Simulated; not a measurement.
A set of related cells and their band gap.

Cell A: a sheet of composition PtSe2, 3 atoms, hexagonal cell of 3.71 Å (11.9 Å²), symmetry P-3m1, 2.6 Å thick under 16 Å of vacuum, in-plane vectors relaxed; planes from bottom to top: Se | Pt | Se; a model cell; spin state with PBE: run without spin, k-point mesh 12×12×1.
```xyz
3
Lattice="3.7076 0.0000 0.0000 -1.8538 3.2109 0.0000 0.0000 0.0000 18.5400" Properties=species:S:1:pos:R:3 pbc="T T T"
Se     0.0000     2.1406     7.9456
Pt     0.0000     0.0000     9.2700
Se     1.8538     1.0703    10.5944
```

Cell B: a sheet of composition HfS2, 3 atoms, hexagonal cell of 3.62 Å (11.3 Å²), symmetry P-3m1, 2.9 Å thick under 16 Å of vacuum, in-plane vectors relaxed; planes from bottom to top: S | Hf | S; a model cell; spin state with PBE: run without spin, k-point mesh 12×12×1.
```xyz
3
Lattice="3.6177 0.0000 0.0000 -1.8088 3.1330 0.0000 0.0000 0.0000 18.9000" Properties=species:S:1:pos:R:3 pbc="T T T"
S      0.0000     2.0887     7.9943
Hf     0.0000     0.0000     9.4500
S      1.8088     1.0443    10.9057
```

Plane-wave PAW calculations with the program, its default PAW set, cutoff 420 eV, 500 eV for r2SCAN. The structures are at rest with PBE+D3(BJ); other levels are single points on them. Neutral cells; Fermi-Dirac smearing of at most 0.05 eV in the solids, energies taken to zero width. The lattices are those relaxed with PBE+D3(BJ), so at other levels the solids can be strained, which adds to the spread. The runs are scalar-relativistic, without spin-orbit coupling. A dispersion term ran beside these levels; it doesn't touch the electrons. Gaps are highest filled to lowest empty Kohn-Sham level on the run's k-point mesh, states of defects and surfaces included; edges off the mesh make the true gap smaller, and under 0.08 eV counts as none.

Problem. Give the band gap (eV) at the level PBE, cell by cell.

Solution. 
```json
[
 {"system": "A", "PBE": "1.38"},
 {"system": "B", "PBE": "1.21"}
]
```

With PBE the value of A exceeds that of B by 0.17 eV.

Problem. How do the other levels compare?

Solution. 
```csv
cell,r2SCAN
A,1.60
B,1.55
```

With r2SCAN the value of A exceeds that of B by 0.05 eV.
